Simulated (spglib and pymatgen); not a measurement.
Simulated powder pattern, Fe Kα, λ = 1.93735 Å (kinematic, ideal powder, no thermal factors, no anomalous dispersion; the 14 strongest lines at most, above 1 %, up to 2θ = 90°):

| 2θ (°) | I/Imax (%) |
|---|---|
| 29.17 | 11 |
| 29.20 | 9.7 |
| 29.49 | 7.0 |
| 41.75 | 82 |
| 41.96 | 97 |
| 41.98 | 100 |
| 49.46 | 6.0 |
| 51.94 | 21 |
| 60.49 | 46 |
| 60.55 | 47 |
| 61.19 | 39 |
| 76.35 | 37 |
| 76.40 | 39 |
| 76.83 | 42 |

### Question
Which structure gives this pattern?
A. Ca3Ti2O7, Cmc2₁ (No. 36), a = 19.4429 Å, b = 5.4158 Å, c = 5.4565 Å, α = β = γ = 90.00°
B. Ti3(BiO3)4, I4/mmm (No. 139), a = b = 3.8381 Å, c = 33.2418 Å, α = β = γ = 90.00°
C. CaTiO3, Pnma (No. 62), a = 5.4628 Å, b = 7.6364 Å, c = 5.3720 Å, α = β = γ = 90.00°
D. CaTiO3, Cmcm (No. 63), a = 7.6126 Å, b = 7.6928 Å, c = 7.6851 Å, α = β = γ = 90.00°

### Answer
D, CaTiO3, Cmcm (No. 63), a = 7.6126 Å, b = 7.6928 Å, c = 7.6851 Å, α = β = γ = 90.00°

Other candidates: Ti3(BiO3)4, DFT-relaxed, Materials Project mp-23335; CaTiO3, DFT-relaxed, Materials Project mp-4019; Ca3Ti2O7, DFT-relaxed, Materials Project mp-4163.

Coordinates from mp-1205364 of the Materials Project (computed, not measured). Worked out with spglib and pymatgen to 0.01 Å.
